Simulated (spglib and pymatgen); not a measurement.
```yaml
crystal:
  lattice:
    - [-1.93503, 1.93503, 4.93825]
    - [1.93503, -1.93503, 4.93825]
    - [1.93503, 1.93503, -4.93825]
  atoms:
    - { symbol: Ca, position: [0.00000, 0.00000, 0.00000] }
    - { symbol: Co, position: [0.25000, 0.75000, 0.50000] }
    - { symbol: Co, position: [0.75000, 0.25000, 0.50000] }
    - { symbol: Si, position: [0.63375, 0.63375, 0.00000] }
    - { symbol: Si, position: [0.36625, 0.36625, 0.00000] }
```

### Question
Give the reciprocal lattice vectors (with 2π) and the volume of the Brillouin zone.

### Answer
rows in 1/Å:
```
0.0000  1.6235  0.6362
1.6235  0.0000  0.6362
1.6235  1.6235  0.0000
```

Zone volume 3.354 Å⁻³.

### Question
How many irreducible k-points remain of a Γ-centred 8×8×8 mesh, with time reversal?

### Answer
59 of 512.

### Question
Give a standard band path and its points in this reciprocal basis.

### Answer
Several could match; the one computed here: the path of Hinuma et al. (seekpath, lattice type tI2): Γ–X, X–P, P–N, N–Γ, Γ–M, M–S, S_0–Γ, X–R, G–M.

```
point       k1      k2       k3
-----  -------  ------  -------
Γ       0.0000  0.0000   0.0000
X       0.0000  0.0000   0.5000
P       0.2500  0.2500   0.2500
N       0.0000  0.5000   0.0000
M       0.5000  0.5000  -0.5000
S       0.2884  0.7116  -0.2884
S_0    -0.2884  0.2884   0.2884
R      -0.0768  0.0768   0.5000
G       0.5000  0.5000  -0.0768
```

Coordinates from mp-1070152 of the Materials Project (computed, not measured). Worked out with spglib and pymatgen to 0.01 Å.
